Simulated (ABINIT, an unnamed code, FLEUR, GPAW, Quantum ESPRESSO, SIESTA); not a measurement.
## One structure in several programs: NaMg6Al (P1, 8 atoms in the cell)

Self-consistent single point.

```yaml
crystal:
  lattice:
    - [5.11332, 0.00000, 0.00000]
    - [0.00000, 3.19550, 5.58166]
    - [0.00000, -3.19550, 5.58166]
  atoms:
    - { symbol: Na, position: [0.49883, 0.66208, 0.66830] }
    - { symbol: Mg, position: [0.50416, 0.66736, 0.16296] }
    - { symbol: Mg, position: [0.49977, 0.16982, 0.66740] }
    - { symbol: Mg, position: [0.99216, 0.83686, 0.32620] }
    - { symbol: Mg, position: [0.99640, 0.32944, 0.84047] }
    - { symbol: Mg, position: [0.99748, 0.33053, 0.33147] }
    - { symbol: Mg, position: [0.00505, 0.83572, 0.83642] }
    - { symbol: Al, position: [0.50614, 0.16818, 0.16676] }
```

All programs got the same cell, k-point mesh and kind of occupations (in the unnamed code's words: kpoints.mp_grid.grid = 3 3 3; scf.occupations.method = gaussian; scf.occupations.width = 0.0073 Ry); potentials, basis and cutoffs are each program's usual ones.

```csv
code,model,pressure (GPa),largest force (eV/Å),cutoff
GPAW,"PBEsol, GPAW PAW datasets PBEsol (made by gpaw-setup)",-0.51,0.206,800 eV
SIESTA,"GGA PBEsol, numerical atomic orbitals DZP, PseudoDojo PBEsol standard norm-conserving potentials (rewritten from UPF to PSML)",2.00,0.285,grid 300 Ry
unnamed code,"PBEsol, PAW files made with PBE",-0.51,0.207,default
FLEUR,"PBEsol, all-electron FLAPW (FLEUR), scalar-relativistic valence",–,0.207,Kmax 3.8 1/bohr
Quantum ESPRESSO,"PBEsol, GBRV 1.5 ultrasoft (PBESOL) pseudopotentials",-0.51,0.207,40 Ry
ABINIT,"PBEsol, norm-conserving pseudopotentials (PseudoDojo nc-sr-04 PBEsol standard)",-0.49,0.206,1197 eV
```

Size of the force on each atom (eV/Å): Sizes of forces hide their directions.

| code | Na1 | Mg2 | Mg3 | Mg4 | Mg5 | Mg6 | Mg7 | Al8 |
|---|---|---|---|---|---|---|---|---|
| GPAW | 0.123 | 0.092 | 0.108 | 0.206 | 0.118 | 0.131 | 0.098 | 0.129 |
| SIESTA | 0.176 | 0.174 | 0.153 | 0.285 | 0.127 | 0.145 | 0.230 | 0.173 |
| unnamed code | 0.123 | 0.092 | 0.108 | 0.207 | 0.119 | 0.132 | 0.098 | 0.129 |
| FLEUR | 0.123 | 0.092 | 0.108 | 0.207 | 0.119 | 0.132 | 0.099 | 0.129 |
| Quantum ESPRESSO | 0.123 | 0.092 | 0.109 | 0.207 | 0.121 | 0.133 | 0.097 | 0.128 |
| ABINIT | 0.128 | 0.096 | 0.106 | 0.206 | 0.122 | 0.133 | 0.101 | 0.131 |

A dash marks a value that a program does not give, or that is left out as unsure.

The spread over the programs that give each value: pressure within 2.51 GPa; largest force within 0.079 eV/Å.

The starting cell comes from a database of computed structures (which also holds hypothetical and non-ambient phases and stackings), without a prior relaxation at this level. Its atoms were displaced at random from the sites of space group no. 38. On the unnamed code's run: Without a gap this mesh is coarse (it stands for a supercell whose shortest vector is 15 Å).

Why do the programs differ, and what cannot be compared?

Differences of this kind can come from the potentials, where these differ, and from what each basis and cutoff leave unconverged. The valence holds different numbers of electrons (GPAW 70, SIESTA 72, the unnamed code 72, FLEUR 72, Quantum ESPRESSO 72, ABINIT 72). The zero of total energies and Fermi levels follows the potentials and each program's conventions, so they are not compared here. SIESTA uses small atom-centred bases, whose incompleteness enters pressures, forces and empty levels differently from a plane-wave cutoff. FLEUR treats all electrons, but the usual bases taken here (sphere radii, linearisation, local orbitals, empty states) were not tested for convergence, so the values are no reference for the others. The unnamed code's pressure is given at a fixed set of plane waves, as the other plane-wave codes print theirs. The unnamed code's smearing width was typed in Ry to four decimals, so it matches the others to a few per cent. In the pressure, SIESTA (by 2.51) lies more than 1 GPa from the median of the plane-wave programs. In the force vectors, SIESTA (by 0.138) lies more than 0.08 eV/Å from the median of the plane-wave programs.

The shared mesh is coarse (it stands for a supercell whose shortest vector is 15 Å), so the values are not converged in it.

Left out of this page: CP2K (unsound by tests on forces, stress, charge or solver warnings).

Keys are those of the unnamed code.
